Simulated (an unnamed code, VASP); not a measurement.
# HfCl2 (2H-HfCl2 6 layers, 2H (AA')): VASP beside the unnamed code, part 2 of 3

Wanted: the spread between two codes on one cell, functional and k mesh. Of the first pair: The structure shown is the start of the unnamed-code relaxation below; VASP solves that cell, so the two are compared at the walk's first step.

VASP 6.6.1 and the unnamed code.

So far: Set-up; the unnamed code: relaxation, PBE with D3(BJ).

## (3) VASP: single point, PBE with D3(BJ), start cell, pair 1

Level of this step: PBE with D3(BJ); plane waves and PAW (Cl, Hf_pv) (VASP).

The same cell, functional, mesh and smearing now go to VASP, with its own data sets.

Lines of VASP's logs that name or quote its potential files are left out.

Input file INCAR:

```
SYSTEM = HfCl2
PREC = Accurate
ENCUT = 400
EDIFF = 1E-06
NELM = 120
ISMEAR = -1
SIGMA = 0.05
LREAL = .FALSE.
ALGO = Normal
GGA = PE
IVDW = 12
NBANDS = 90
LASPH = .TRUE.
LORBIT = 11
LWAVE = .FALSE.
LCHARG = .FALSE.
ISIF = 2
LDIPOL = .TRUE.
IDIPOL = 3
DIPOL = 0.5 0.5 0.5
LVHAR = .TRUE.
GGA_COMPAT = .FALSE.
EFERMI = MIDGAP
NELMDL = -8
KPAR = 4
```

Input file POSCAR:

```
HfCl2
1.0
    3.5607000000      0.0000000000      0.0000000000
   -1.7803500000      3.0836570000      0.0000000000
    0.0000000000      0.0000000000    104.1507210000
Cl Hf
12 6
Direct
    0.3333332793      0.6666665586      0.3245296785
    0.3333332793      0.6666665586      0.3582159839
    0.0000000000      0.0000000000      0.3879805402
    0.0000000000      0.0000000000      0.4216668553
    0.3333332793      0.6666665586      0.4514314116
    0.3333332793      0.6666665586      0.4851177170
    0.0000000000      0.0000000000      0.5148822734
    0.0000000000      0.0000000000      0.5485685884
    0.3333332793      0.6666665586      0.5783331447
    0.3333332793      0.6666665586      0.6120194502
    0.0000000000      0.0000000000      0.6417840065
    0.0000000000      0.0000000000      0.6754703215
    0.0000000000      0.0000000000      0.3413728360
    0.3333332793      0.6666665586      0.4048236978
    0.0000000000      0.0000000000      0.4682745691
    0.3333332793      0.6666665586      0.5317254309
    0.0000000000      0.0000000000      0.5951763022
    0.3333332793      0.6666665586      0.6586271640
```

Input file KPOINTS:

```
Automatic mesh
0
Gamma
12 12 1
0 0 0
```

PAW data sets: Cl and Hf_pv (PBE family, release 64).

Command:

```console
> mpirun -np 4 vasp_std
```

Numbers of over 12 decimals in the logs are rounded to 6 here.

The log of the run:

```text
[banner, memory and clock lines left out]
running    4 mpi-ranks, on    1 nodes
 distrk:  each k-point on    1 cores,    4 groups
 distr:  one band on    1 cores,    1 groups

 POSCAR found type information on POSCAR ClHf
 POSCAR found :  2 types and      18 ions
|                                                                             |
|               ----> ADVICE to this user running VASP <----                  |
|                                                                             |
|     You have a (more or less) 'large supercell' and for larger cells it     |
|     might be more efficient to use real-space projection operators.         |
|     Therefore, try LREAL= Auto in the INCAR file.                           |
|     Mind: For very accurate calculation, you might also keep the            |
|     reciprocal projection scheme (i.e. LREAL=.FALSE.).                      |
|                                                                             |

 LDA part: xc-table for (Slater+PW92), standard interpolation
|                                                                             |
|           W    W    AA    RRRRR   N    N  II  N    N   GGGG   !!!           |
|           W    W   A  A   R    R  NN   N  II  NN   N  G    G  !!!           |
|           W    W  A    A  R    R  N N  N  II  N N  N  G       !!!           |
|           W WW W  AAAAAA  RRRRR   N  N N  II  N  N N  G  GGG   !            |
|           WW  WW  A    A  R   R   N   NN  II  N   NN  G    G                |
|           W    W  A    A  R    R  N    N  II  N    N   GGGG   !!!           |
|                                                                             |
|     One of the lattice vectors is very long (>50 A), but AMIN is rather     |
|     large. This can spoil convergence since charge sloshing might occur     |
|     along the long lattice vector. If problems with convergence are         |
|     observed, try to decrease AMIN to a smaller value (e.g. 0.01).          |
|     Note: This warning only applies if the self-consistency cycle is        |
|     used.                                                                   |
|                                                                             |

 POSCAR, INCAR and KPOINTS ok, starting setup
 FFT: planning ... GRIDC
 FFT: planning ... GRID_SOFT
 FFT: planning ... GRID
 WAVECAR not read
 entering main loop
       N       E                     dE             d eps       ncg     rms          rms(c)
DAV:   1     0.105858301153E+04    0.10586E+04   -0.56240E+04  4244   0.103E+03
DAV:   2     0.456868363682E+02   -0.10129E+04   -0.98862E+03  4568   0.258E+02
DAV:   3    -0.105224666995E+03   -0.15091E+03   -0.14960E+03  3924   0.918E+01
DAV:   4    -0.111175738054E+03   -0.59511E+01   -0.59137E+01  4358   0.204E+01
DAV:   5    -0.111411839258E+03   -0.23610E+00   -0.23538E+00  4584   0.375E+00
DAV:   6    -0.111419782866E+03   -0.79436E-02   -0.79270E-02  4448   0.683E-01
DAV:   7    -0.111420143827E+03   -0.36096E-03   -0.36050E-03  4704   0.136E-01
DAV:   8    -0.111420161609E+03   -0.17782E-04   -0.17758E-04  4328   0.246E-02    0.810E+01
DAV:   9    -0.107343683900E+03    0.40765E+01   -0.90340E+00  3954   0.746E+00    0.520E+01
DAV:  10    -0.107102631105E+03    0.24105E+00   -0.61149E+00  4346   0.652E+00    0.481E+00
DAV:  11    -0.106890159506E+03    0.21247E+00   -0.10855E+00  3874   0.286E+00    0.244E+00
DAV:  12    -0.106889931131E+03    0.22837E-03   -0.71316E-02  4422   0.727E-01    0.107E+00
DAV:  13    -0.106888435026E+03    0.14961E-02   -0.14767E-02  4056   0.310E-01    0.799E-01
DAV:  14    -0.106888098812E+03    0.33621E-03   -0.27161E-03  4190   0.147E-01    0.202E-01
[...]
DAV:  23    -0.106888549141E+03   -0.20835E-04   -0.10400E-06  2712   0.213E-03    0.288E-03
DAV:  24    -0.106888568980E+03   -0.19838E-04   -0.44027E-07  2578   0.132E-03    0.151E-03
DAV:  25    -0.106888579837E+03   -0.10857E-04   -0.17626E-07  2558   0.867E-04    0.118E-03
DAV:  26    -0.106888587663E+03   -0.78261E-05   -0.13053E-07  2442   0.951E-04    0.583E-04
DAV:  27    -0.106888593425E+03   -0.57625E-05   -0.11510E-07  2464   0.570E-04    0.469E-04
DAV:  28    -0.106888596146E+03   -0.27205E-05   -0.40275E-08  2336   0.346E-04    0.391E-04
DAV:  29    -0.106888598794E+03   -0.26481E-05   -0.55031E-08  2392   0.323E-04    0.258E-04
DAV:  30    -0.106888599423E+03   -0.62864E-06   -0.11023E-08  2202   0.237E-04
   1 F= -.11124946E+03 E0= -.11124945E+03  d E =-.170021E-04
```

OUTCAR, selected parts (step 3):

```text
ion  position               nearest neighbor table
   1  0.333  0.667  0.325-  13 2.70  13 2.70  13 2.70
   2  0.333  0.667  0.358-  13 2.70  13 2.70  13 2.70
   3  0.000  0.000  0.388-  14 2.70  14 2.70  14 2.70
   4  0.000  0.000  0.422-  14 2.70  14 2.70  14 2.70
   5  0.333  0.667  0.451-  15 2.70  15 2.70  15 2.70
   6  0.333  0.667  0.485-  15 2.70  15 2.70  15 2.70
   7  0.000  0.000  0.515-  16 2.70  16 2.70  16 2.70
   8  0.000  0.000  0.549-  16 2.70  16 2.70  16 2.70
   9  0.333  0.667  0.578-  17 2.70  17 2.70  17 2.70
  10  0.333  0.667  0.612-  17 2.70  17 2.70  17 2.70
  11  0.000  0.000  0.642-  18 2.70  18 2.70  18 2.70
  12  0.000  0.000  0.675-  18 2.70  18 2.70  18 2.70
  13  0.000  0.000  0.341-   2 2.70   2 2.70   2 2.70   1 2.70   1 2.70   1 2.70
  14  0.333  0.667  0.405-   4 2.70   3 2.70   4 2.70   4 2.70   3 2.70   3 2.70
  15  0.000  0.000  0.468-   6 2.70   6 2.70   6 2.70   5 2.70   5 2.70   5 2.70
  16  0.333  0.667  0.532-   8 2.70   7 2.70   8 2.70   8 2.70   7 2.70   7 2.70
  17  0.000  0.000  0.595-  10 2.70  10 2.70  10 2.70   9 2.70   9 2.70   9 2.70
  18  0.333  0.667  0.659-  11 2.70  12 2.70  11 2.70  12 2.70  11 2.70  12 2.70

  LATTYP: Found a hexagonal cell.
 ALAT       =     3.5607000000
 C/A-ratio  =    29.2500690875

 Subroutine GETGRP returns: Found 12 space group operations
 (whereof  6 operations were pure point group operations)

The static configuration has the point symmetry C_3v.
 The point group associated with its full space group is D_3d.

 Found     19 irreducible k-points:

   k-points           NKPTS =     19   k-points in BZ     NKDIM =     19   number of bands    NBANDS=     90

   dimension x,y,z NGX =    24 NGY =   24 NGZ =  686
   dimension x,y,z NGXF=    48 NGYF=   48 NGZF= 1372

   ENCUT  =  400.0 eV  29.40 Ry    5.42 a.u.   5.81  5.81169.84*2*pi/ulx,y,z

   NELECT =     144.0000    total number of electrons

 k-points in reciprocal lattice and weights: Automatic mesh
   0.00000000  0.00000000  0.00000000       0.007
   0.08333333 -0.00000000  0.00000000       0.042
   0.16666667 -0.00000000  0.00000000       0.042
   0.25000000  0.00000000  0.00000000       0.042
   0.33333333 -0.00000000  0.00000000       0.042
   0.41666667 -0.00000000  0.00000000       0.042
   0.50000000  0.00000000  0.00000000       0.021
   0.08333333  0.08333333  0.00000000       0.042
   0.16666667  0.08333333  0.00000000       0.083
[...]
0.33333333  0.25000000  0.00000000       0.083
   0.33333333  0.33333333  0.00000000       0.014

 dipolmoment           0.000000      0.000000      0.000024 electrons x Angstroem

 average (electrostatic) potential at core
       1 -98.5105       2 -98.5147       3 -98.5145       4 -98.5145       5 -98.5145
       6 -98.5144       7 -98.5144       8 -98.5144       9 -98.5144      10 -98.5144
      11 -98.5143      12 -98.5101      13 -44.6962      14 -44.6943      15 -44.6943
      16 -44.6942      17 -44.6942      18 -44.6958

 E-fermi :  -0.3118

 k-point     1 :       0.0000    0.0000    0.0000
  band No.  band energies     occupation
    ...
     68      -1.3321      2.00000
     69      -1.2386      2.00000
     70      -1.1443      2.00000
     71      -1.0699      2.00000
     72      -1.0249      2.00000
     73       0.1851      0.00010
     74       0.2136      0.00005
     75       0.2679      0.00002
     76       0.3489      0.00000
     77       0.3762      0.00000
    ...

 k-point     2 :       0.0833   -0.0000    0.0000
  band No.  band energies     occupation
    ...
     68      -1.3126      2.00000
     69      -1.2487      2.00000
     70      -1.1847      2.00000
     71      -1.1341      2.00000
     72      -1.1032      2.00000
     73       0.2978      0.00001
     74       0.3086      0.00001
     75       0.3232      0.00001
     76       0.3372      0.00000
     77       0.3466      0.00000
    ...

 k-point     3 :       0.1667   -0.0000    0.0000
  band No.  band energies     occupation
    ...
     68      -1.3324      2.00000
     69      -1.3256      2.00000
     70      -1.3209      2.00000
     71      -1.3190      2.00000
     72      -1.3188      2.00000
     73       0.2571      0.00002
     74       0.2854      0.00001
     75       0.3253      0.00001
     76       0.3666      0.00000
     77       0.3997      0.00000
    ...

 Edisp (eV)   -4.36086

  Total     -33.09048   -33.09049   -19.20350     0.00000     0.00000     0.00000
  in kB     -46.36070   -46.36071   -26.90465     0.00000     0.00000     0.00000
  external pressure =      -39.88 kB  Pullay stress =        0.00 kB

  energy-cutoff  :      400.00
  volume of cell :     1143.57
      direct lattice vectors                 reciprocal lattice vectors
     3.560700000  0.000000000  0.000000000     0.280843654  0.162145141  0.000000000
    -1.780350000  3.083657000  0.000000000     0.000000000  0.324290283  0.000000000
     0.000000000  0.000000000104.150721000     0.000000000  0.000000000  0.009601470

 POSITION                                       TOTAL-FORCE (eV/Angst)
 -----------------------------------------------------------------------------------
      0.00000      2.05577     33.80000         0.000000     -0.000000      0.846068
      0.00000      2.05577     37.30845        -0.000000     -0.000000     -0.862653
      0.00000      0.00000     40.40845        -0.000000      0.000000      0.871068
      0.00000      0.00000     43.91691        -0.000000     -0.000000     -0.869395
      0.00000      2.05577     47.01691        -0.000000     -0.000000      0.870093
      0.00000      2.05577     50.52536         0.000000     -0.000000     -0.869834
      0.00000      0.00000     53.62536        -0.000000     -0.000000      0.869834
      0.00000      0.00000     57.13381        -0.000000     -0.000000     -0.870093
      0.00000      2.05577     60.23381         0.000000     -0.000000      0.869395
      0.00000      2.05577     63.74227         0.000000     -0.000000     -0.871068
      0.00000      0.00000     66.84227         0.000000      0.000000      0.862653
      0.00000      0.00000     70.35072        -0.000000      0.000000     -0.846068
      0.00000      0.00000     35.55423         0.000000      0.000000      0.039383
      0.00000      2.05577     42.16268        -0.000000     -0.000000      0.001002
      0.00000      0.00000     48.77113         0.000000     -0.000000      0.000123
      0.00000      2.05577     55.37959        -0.000000      0.000000     -0.000123
      0.00000      0.00000     61.98804         0.000000     -0.000000     -0.001002
      0.00000      2.05577     68.59649        -0.000000     -0.000000     -0.039383
 -----------------------------------------------------------------------------------
    total drift:                                0.000000      0.002190      0.004006

  FREE ENERGIE OF THE ION-ELECTRON SYSTEM (eV)
  ---------------------------------------------------
  free  energy   TOTEN  =      -111.2494568289 eV

  energy  without entropy=     -111.2494398269  energy(sigma->0) =     -111.24944833

 vacuum level on the upper side and lower side of the slab         3.178         3.178

 total charge
# of ion       s       p       d       tot
------------------------------------------
    1        1.598   3.496   0.000   5.095
    2        1.599   3.497   0.000   5.096
    3        1.599   3.496   0.000   5.096
    4        1.599   3.496   0.000   5.096
    5        1.599   3.497   0.000   5.096
    6        1.599   3.497   0.000   5.096
    7        1.599   3.497   0.000   5.096
    8        1.599   3.497   0.000   5.096
    9        1.599   3.496   0.000   5.096
   10        1.599   3.496   0.000   5.096
   11        1.599   3.497   0.000   5.096
   12        1.598   3.496   0.000   5.095
   13        0.217   6.270   1.497   7.984
   14        0.217   6.270   1.498   7.984
   15        0.217   6.270   1.498   7.984
   16        0.217   6.270   1.498   7.984
   17        0.217   6.270   1.498   7.984
   18        0.217   6.270   1.497   7.984
--------------------------------------------------
tot         20.491  79.577   8.984 109.051

[... 3 further parts left out ...]
```

Harder data sets than Hf_pv exist (the GW ones), and pressures, volumes and forces can shift noticeably with them.

## (4) Differences

Known differences besides the potentials themselves: the unnamed code cuts the interaction across the vacuum, VASP repeats the sheet with a dipole correction (LDIPOL); the data sets hold 240 valence electrons in the unnamed code (on its default PAW (the set named soft_2) files) and 144 in VASP; the cutoff is 420 eV in the unnamed code and 400 eV in VASP. Total energies have different zeros and are not compared.

Forces on 9 of the 18 atoms, those with the largest forces and the largest differences (eV/Å; atoms numbered as in POSCAR):

| atom | unnamed code x, y, z | VASP x, y, z |
| --- | --- | --- |
| Cl1 | 0.000, 0.000, 0.787 | 0.000, 0.000, 0.846 |
| Cl3 | 0.000, 0.000, 0.812 | 0.000, 0.000, 0.871 |
| Cl5 | 0.000, 0.000, 0.811 | 0.000, 0.000, 0.870 |
| Cl6 | 0.000, 0.000, -0.811 | 0.000, 0.000, -0.870 |
| Cl7 | 0.000, 0.000, 0.811 | 0.000, 0.000, 0.870 |
| Cl8 | 0.000, 0.000, -0.811 | 0.000, 0.000, -0.870 |
| Cl9 | 0.000, 0.000, 0.811 | 0.000, 0.000, 0.869 |
| Cl10 | 0.000, 0.000, -0.812 | 0.000, 0.000, -0.871 |
| Cl12 | 0.000, 0.000, -0.787 | 0.000, 0.000, -0.846 |

The forces differ by 28 meV/Å r.m.s., which is 6.8 % of the r.m.s. force of 0.408 eV/Å (both taken over all components). Where the cell holds vacuum, a pressure given here is an average over it and none of the material.

## (5) the unnamed code: relaxation, PBE with D3(BJ)

This run makes the geometry at which the two programs are then compared.

The structure compared here is the end of the unnamed-code relaxation.

This is the run of step 2 again, met here at its other cell.

(Continued in part 3 of 3.)

[Lines on the potential files, build, host, timing and source positions are cut from VASP's logs without a mark.]

[Logs are printed without paths, hosts, clocks, repeated set-up lines and the standing remarks that a program may print on its own settings, such as how far it seeks lower states.]

[Hosts, paths, dates, database ids (printed as entryN), source tags and the programs' standing remarks are cut or masked in the printed files.]

[VASP runs that did not converge can be left out without a line of their own.]
